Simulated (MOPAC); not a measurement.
A run for MOPAC: PM6 on PH3 (SMILES P).

```
PM6 1SCF PRECISE CHARGE=0 THREADS=1
H3P

P     -0.56684212 1    -0.29835991 1     0.01333180 1
H     -0.58361904 1    -0.45658867 1    -1.39713264 1
H     -1.60489288 1     0.66495998 1     0.01556247 1
H      0.46467705 1     0.67164931 1    -0.00980295 1
```

Output:

```
*******************************************************************************
 **                                                                           **
 **                              MOPAC v23.2.5                                **
 **                                                                           **
 *******************************************************************************
 ** MOPAC's Digital Object Identifier: https://doi.org/10.5281/zenodo.6511958 **
 **                                                                           **
 ** Please cite the open-source release paper for use of this MOPAC version:  **
 ** J. E. Moussa and J. J. P. Stewart (2026)                                  **
 ** MOPAC: An open-source semiempirical molecular orbital program             **
 ** J. Open Source Softw., 11(119), 8025, https://doi.org/10.21105/joss.08025 **
 *******************************************************************************

                              PM6 CALCULATION RESULTS

 *******************************************************************************
 *  PM6        - The PM6 Hamiltonian to be used
 *
 *
 *
 *                 CHARGE ON SYSTEM = 0
 *
 *
 *
 *  PRECISE    - TIGHTER CRITERIA TO BE USED
 *  1SCF       - DO 1 SCF AND THEN STOP
 *  THREADS=1  - MULTI-THREADING NOT USED
 *  T=         - A TIME OF 172800.0 SECONDS REQUESTED
 *  DUMP=N     - RESTART FILE WRITTEN EVERY 7200.0 SECONDS REQUESTED
 *******************************************************************************
PM6 1SCF PRECISE CHARGE=0 THREADS=1
 H3P

   ATOM   CHEMICAL          X               Y               Z
  NUMBER   SYMBOL      (ANGSTROMS)     (ANGSTROMS)     (ANGSTROMS)

     1       P         -0.56684212  *  -0.29835991  *   0.01333180  *
     2       H         -0.58361904  *  -0.45658867  *  -1.39713264  *
     3       H         -1.60489288  *   0.66495998  *   0.01556247  *
     4       H          0.46467705  *   0.67164931  *  -0.00980295  *



          CARTESIAN COORDINATES

    NO.       ATOM           X           Y           Z

     1         P         -0.5668     -0.2984      0.0133
     2         H         -0.5836     -0.4566     -1.3971
     3         H         -1.6049      0.6650      0.0156
     4         H          0.4647      0.6716     -0.0098

 General Reference for PM6:
 "Optimization of Parameters for Semiempirical Methods V: Modification of NDDO Approximations
 and Application to 70 Elements", J. J. P. Stewart, J. Mol. Mod., 13, 1173-1213 (2007)
 URL: https://link.springer.com/article/10.1007/s00894-007-0233-4

           Empirical Formula: H3 P  =     4 atoms



      MOLECULAR POINT GROUP   :   C3v


      RHF CALCULATION, NO. OF DOUBLY OCCUPIED LEVELS = 4


 -------------------------------------------------------------------------------
 PM6 1SCF PRECISE CHARGE=0 THREADS=1
 H3P



     1SCF WAS SPECIFIED, SO BFGS WAS NOT USED
     SCF FIELD WAS ACHIEVED


                              PM6 CALCULATION
                                                       MOPAC v23.2.5 Linux




          FINAL HEAT OF FORMATION =          7.31296 KCAL/MOL =      30.59742 KJ/MOL


          COSMO AREA              =         62.23 SQUARE ANGSTROMS
          COSMO VOLUME            =         44.54 CUBIC ANGSTROMS

          IONIZATION POTENTIAL    =         10.138821 EV
          HOMO LUMO ENERGIES (EV) =        -10.139  4.067
          NO. OF FILLED LEVELS    =          4
          MOLECULAR WEIGHT        =         33.9975         POINT GROUP:  C3v

          MOLECULAR DIMENSIONS (Angstroms)

            Atom       Atom       Distance
            H     3    H     2     2.07282
            H     4    H     3     1.79332
            P     1    H     3     0.76014


          SCF CALCULATIONS        =          1





   ATOM   CHEMICAL          X               Y               Z
  NUMBER   SYMBOL      (ANGSTROMS)     (ANGSTROMS)     (ANGSTROMS)

     1       P         -0.56684212  *  -0.29835991  *   0.01333180  *
     2       H         -0.58361904  *  -0.45658867  *  -1.39713264  *
     3       H         -1.60489288  *   0.66495998  *   0.01556247  *
     4       H          0.46467705  *   0.67164931  *  -0.00980295  *

                             CARTESIAN COORDINATES

   1    P       -0.566842120    -0.298359910     0.013331800
   2    H       -0.583619040    -0.456588670    -1.397132640
   3    H       -1.604892880     0.664959980     0.015562470
   4    H        0.464677050     0.671649310    -0.009802950


           Empirical Formula: H3 P  =     4 atoms



      MOLECULAR POINT GROUP   :   C3v


                  EIGENVALUES
 -22.19824 -14.12599 -14.11658 -10.13882   4.06730   4.07747   5.16194 134.99854
 134.99914 135.18667 135.59107 135.59251


              NET ATOMIC CHARGES AND DIPOLE CONTRIBUTIONS

  ATOM NO.   TYPE          CHARGE      No. of ELECS.   s-Pop       p-Pop       d-Pop
    1          P          -0.037308        5.0373     1.63234     3.39481     0.01015
    2          H           0.012625        0.9874     0.98737
    3          H           0.012342        0.9877     0.98766
    4          H           0.012341        0.9877     0.98766
 DIPOLE           X         Y         Z       TOTAL
 POINT-CHG.    -0.001     0.105    -0.087     0.136
 HYBRID        -0.019     1.420    -1.139     1.821
 SUM           -0.020     1.525    -1.226     1.957


          ATOMIC ORBITAL ELECTRON POPULATIONS

     Atom    s        px        py        pz      x^2-y^2     xz        z^2       yz        xy
    1  P   1.63234   0.99199   1.24642   1.15641   0.00002   0.00001   0.00497   0.00011   0.00505
    2  H   0.98737
    3  H   0.98766
    4  H   0.98766

 **********************
 *                    *
 * JOB ENDED NORMALLY *
 *                    *
 **********************




 == MOPAC DONE ==
```

The run finished.

Cost: very roughly 0.020 core-seconds.
